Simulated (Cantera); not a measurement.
Predominance diagram of Li at 1050 K against the partial pressures of O2 and F2 (log10, bar). Standard-state values (1 bar) from the NASA 1993 polynomials, evaluated with Cantera. Candidates: Li(l), LiF(s), Li2O(s). Only these pure phases compete in this equilibrium. Not in the tables: the peroxide.

```
log p(F2) \ log p(O2)
        columns: -39, -37.3, -35.6, -33.9, -32.2, -30.5, -28.8, -27.1, -25.4, -23.7, -22, -20.3, -18.7, -17, -15.3, -13.6, -11.9, -10.2, -8.5, -6.8, -5.1, -3.4, -1.7, 0
      1  A A A A A A A A A A A A A A A A A A A A A A A A
   -2.7  A A A A A A A A A A A A A A A A A A A A A A A A
   -6.4  A A A A A A A A A A A A A A A A A A A A A A A A
  -10.1  A A A A A A A A A A A A A A A A A A A A A A A A
  -13.8  A A A A A A A A A A A A A A A A A A A A A A A A
  -17.5  A A A A A A A A A A A A A A A A A A A A A A A A
  -21.2  A A A A A A A A A A A A A A A A A A A A A A A A
  -24.9  A A A A A A A A A A A A A A A A A A A A A A A A
  -28.6  A A A A A A A A A A A A A A A A A A A A A A A B
  -32.3  A A A A A A A A A A A A A A A A A A A B B B B B
    -36  A A A A A A A A A A A A A A A B B B B B B B B B
```

A: LiF(s); B: Li2O(s).
